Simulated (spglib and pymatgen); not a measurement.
LaSnF7: monoclinic, a = 9.3105 Å, b = 5.7271 Å, c = 12.5215 Å, α = 90.00°, β = 118.25°, γ = 90.00°.

Task: Compute d for (-1 -2 3) and (-2 1 2) and their interplanar angle.

Result: d(-1 -2 3) = 2.361 Å, d(-2 1 2) = 3.514 Å, angle between normals 101.4°; both lie in the zone [-7 -4 -5].

Task: Give the spacings of the planes (-1 -2 3) and (011) and the angle between them.

Result: d(-1 -2 3) = 2.361 Å, d(011) = 5.083 Å, angle between normals 119.9°; both lie in the zone [-5 1 -1].

Task: Compute d for (-1 3 3) and (101) and their interplanar angle.

Result: d(-1 3 3) = 1.736 Å, d(101) = 5.460 Å, angle between normals 78.9°; both lie in the zone [3 4 -3].

Structure: Materials Project mp-18566, relaxed with DFT. Worked out with spglib and pymatgen to 0.01 Å.
